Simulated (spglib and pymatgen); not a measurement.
Na(MoSe)₃: one structure

This cell was written in a non-standard basis with a shifted origin.

```
CELL_PARAMETERS angstrom
      5.69121    -7.51324    -2.88667
     -1.38327     7.62066     4.13103
     -1.05361    -7.57875     4.30183
ATOMIC_POSITIONS crystal
  Mo 0.85458 0.94716 0.42953
  Mo 0.35458 0.25604 0.38603
  Mo 0.85458 0.05127 0.76827
  Mo 0.35458 0.36016 0.72477
  Mo 0.85458 0.71254 0.53365
  Mo 0.35458 0.59477 0.62065
  Na 0.35458 0.07032 0.91049
  Na 0.85458 0.23699 0.24382
  Se 0.85458 0.60869 0.19575
  Se 0.85458 0.28506 0.66358
  Se 0.85458 0.81722 0.87212
  Se 0.35458 0.69862 0.95855
  Se 0.35458 0.49009 0.28218
  Se 0.35458 0.02226 0.49072
```

### Question
Reduce this cell to its standard setting and name the space group.

### Answer
Hexagonal, point group 6/m, Pearson symbol hP14; the primitive cell holds 14 atoms. Sites, in one of the equivalent choices of origin:

Space group P6₃/m (No. 176); a = b = 8.778 Å, c = 4.485 Å, α = β = 90.00°, γ = 120.00°

| atom | site | symmetry | x | y | z |
|---|---|---|---|---|---|
| Na | 2c | -6.. | 0.3333 | 0.6667 | 0.2500 |
| Mo | 6h | m.. | 0.1476 | 0.1911 | 0.2500 |
| Se | 6h | m.. | 0.3814 | 0.0864 | 0.2500 |

Structure: Materials Project mp-1186069, relaxed with DFT. By spglib and pymatgen, symprec 0.01 Å.
